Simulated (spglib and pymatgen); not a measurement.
This cell was written in a non-standard basis with a shifted origin.

```
CELL_PARAMETERS angstrom
      0.00000     0.00000    13.08012
      4.47738    -2.58502    -4.36004
      8.95476     0.00000     0.00000
ATOMIC_POSITIONS crystal
  Al 0.52639 0.67880 0.36177
  Ca 0.76939 0.67880 0.36177
  Ca 0.09219 0.67880 0.36177
  Zn 0.08169 0.16930 0.36177
  Zn 0.08169 0.16930 0.87127
  Zn 0.93149 0.68220 0.86007
  Zn 0.42979 0.17710 0.36177
  Zn 0.13359 0.78910 0.95497
  Zn 0.32979 0.67880 0.36177
  Zn 0.72679 0.56870 0.06507
  Zn 0.77929 0.18800 0.85257
  Zn 0.27009 0.66040 0.87097
  Zn 0.43009 0.67860 0.65847
  Zn 0.13359 0.78910 0.65827
  Zn 0.77929 0.18800 0.36177
  Zn 0.43009 0.67860 0.06527
  Zn 0.42979 0.17710 0.86347
  Zn 0.72679 0.56870 0.76857
  Zn 0.59119 0.69780 0.85227
```

Find the space group, the conventional cell and the occupied Wyckoff positions.

Trigonal, point group 3m, Pearson symbol hR19; the primitive cell holds 19 atoms. Sites, in one of the equivalent choices of origin:

Space group R3m, hexagonal axes (No. 160); a = b = 8.955 Å, c = 13.080 Å, α = β = 90.00°, γ = 120.00°

| atom | site | symmetry | x | y | z |
|---|---|---|---|---|---|
| Ca | 3a | 3m | 0.0000 | 0.0000 | 0.6620 |
| Ca | 3a | 3m | 0.0000 | 0.0000 | 0.3392 |
| Al | 3a | 3m | 0.0000 | 0.0000 | 0.0962 |
| Zn | 9b | .m | 0.1697 | 0.3395 | 0.1794 |
| Zn | 9b | .m | 0.0063 | 0.5032 | 0.1547 |
| Zn | 18c | 1 | 0.2966 | 0.2966 | 0.0000 |
| Zn | 9b | .m | 0.3345 | 0.1672 | 0.1668 |
| Zn | 3a | 3m | 0.0000 | 0.0000 | 0.8996 |

Structure: Materials Project mp-1227383, relaxed with DFT. Worked out with spglib and pymatgen to 0.01 Å.
